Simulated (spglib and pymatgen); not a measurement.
An unreduced description of a crystal follows.

```cif
data_B3Pr3Pt6
_chemical_formula_sum 'B3 Pr3 Pt6'
_space_group_name_H-M_alt 'P 1'
_space_group_IT_number 1
_cell_length_a 5.48633
_cell_length_b 5.48632
_cell_length_c 9.71073
_cell_angle_alpha 73.591
_cell_angle_beta 55.599
_cell_angle_gamma 60.000
loop_
_space_group_symop_operation_xyz
  'x, y, z'
loop_
_atom_site_label
_atom_site_type_symbol
_atom_site_fract_x
_atom_site_fract_y
_atom_site_fract_z
_atom_site_occupancy
B1 B 0.89313 0.51527 0.19620 1
B2 B 0.05980 0.51527 0.52953 1
B3 B 0.72647 0.01527 0.86286 1
Pr1 Pr 0.39313 0.51527 0.69620 1
Pr2 Pr 0.55980 0.51527 0.02953 1
Pr3 Pr 0.22647 0.01527 0.36286 1
Pt1 Pt 0.21395 0.16942 0.02953 1
Pt2 Pt 0.57232 0.32357 0.36286 1
Pt3 Pt 0.08483 0.16942 0.69620 1
Pt4 Pt 0.70143 0.86112 0.69620 1
Pt5 Pt 0.88062 0.70697 0.36286 1
Pt6 Pt 0.90565 0.86112 0.02953 1
```

### Question
What is the symmetry of this crystal? Give space group, standard cell and sites.

### Answer
Hexagonal, point group 622, Pearson symbol hP12; the primitive cell holds 12 atoms. Sites, in one of the equivalent choices of origin:

Space group P6₂22 (No. 180); a = 5.486 Å, b = 5.486 Å, c = 8.012 Å, α = 90.00°, β = 90.00°, γ = 120.00°

```csv
atom,site,symmetry,x,y,z
Pr,3d,222,0.5000,0.0000,0.5000
B,3c,222,0.5000,0.0000,0.0000
Pt,6j,..2,0.3083,0.1541,0.1667
```

Structure: Materials Project mp-1209526, relaxed with DFT. By spglib and pymatgen, symprec 0.01 Å.
